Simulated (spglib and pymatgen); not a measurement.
## CrNiAg2F7 in Imma

Space group Imma (No. 74); a = 7.449 Å, b = 10.556 Å, c = 7.716 Å, α = 90.00°, β = 90.00°, γ = 90.00°

| atom | site | symmetry | x | y | z |
|---|---|---|---|---|---|
| Cr | 4d | .2/m. | 0.2500 | 0.2500 | 0.7500 |
| Ni | 4b | 2/m.. | 0.0000 | 0.0000 | 0.5000 |
| Ag | 4a | 2/m.. | 0.0000 | 0.0000 | 0.0000 |
| Ag | 4c | .2/m. | 0.2500 | 0.2500 | 0.2500 |
| F | 8h | m.. | 0.0000 | 0.0936 | 0.2725 |
| F | 16j | 1 | 0.1966 | 0.1216 | 0.5790 |
| F | 4e | mm2 | 0.0000 | 0.7500 | 0.1650 |

Task: What layers does a cut along (010) meet, and what is the surface unit cell?

Result: Surface mesh 7.449 Å × 7.716 Å, angle 90.0°, area 57.47 Å². The stacking repeats (up to a lateral shift) every 5.278 Å. Layers (atoms within 0.1 Å grouped), per mesh:

| layer | height (Å) | atoms | formal charge | gap to next (Å) |
|---|---|---|---|---|
| 1 | 0.00 | F4 | -4 | 0.30 |
| 2 | 0.30 | F2 | -2 | 0.99 |
| 3 | 1.28 | Ag2 Ni2 | +6 | 0.99 |
| 4 | 2.27 | F2 | -2 | 0.30 |
| 5 | 2.57 | F4 | -4 | 1.36 |
| 6 | 3.92 | Ag2 Cr2 F2 | +6 | 1.36 |

With formal charges Cr +3, Ni +2, Ag +1, F -1: every repeat unit of whole layers carries a dipole, Tasker type III (polar); the ideal cut needs charge compensation.

Coordinates from mp-1213740 of the Materials Project (computed, not measured). (spglib and pymatgen; tolerance 0.01 Å.)
